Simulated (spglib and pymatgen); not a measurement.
## Rb2AgBr3 in Pnma

```cif
data_Ag4Br12Rb8
_chemical_formula_sum 'Rb8 Ag4 Br12'
_space_group_name_H-M_alt 'Pnma'
_space_group_IT_number 62
_space_group_name_Hall '-P 2ac 2n'
_cell_length_a 9.64895
_cell_length_b 4.67707
_cell_length_c 18.75658
_cell_angle_alpha 90.000
_cell_angle_beta 90.000
_cell_angle_gamma 90.000
loop_
_atom_site_label
_atom_site_type_symbol
_atom_site_symmetry_multiplicity
_atom_site_Wyckoff_symbol
_atom_site_fract_x
_atom_site_fract_y
_atom_site_fract_z
_atom_site_occupancy
Rb1 Rb 4 c 0.07907 0.25000 0.71288 1
Rb2 Rb 4 c 0.24713 0.25000 0.45787 1
Ag1 Ag 4 c 0.12809 0.25000 0.13412 1
Br1 Br 4 c 0.38035 0.25000 0.07218 1
Br2 Br 4 c 0.18545 0.25000 0.27568 1
Br3 Br 4 c 0.00214 0.25000 0.90056 1
```

### Question
Decompose the zone-centre vibrations into irreducible representations and say which are IR or Raman active.

### Answer
Point group mmm, 24 atoms in the primitive cell, 72 modes. Γ = 12Ag + 6B1g + 12B2g + 6B3g + 6Au + 12B1u + 6B2u + 12B3u. Acoustic: B1u + B2u + B3u. IR active: 11B1u + 5B2u + 11B3u. Raman active: 12Ag + 6B1g + 12B2g + 6B3g. Silent: 6Au. (Labels as in phonopy's character tables, standard setting.)

Structure: Materials Project mp-567714, relaxed with DFT. By spglib and pymatgen, symprec 0.01 Å.
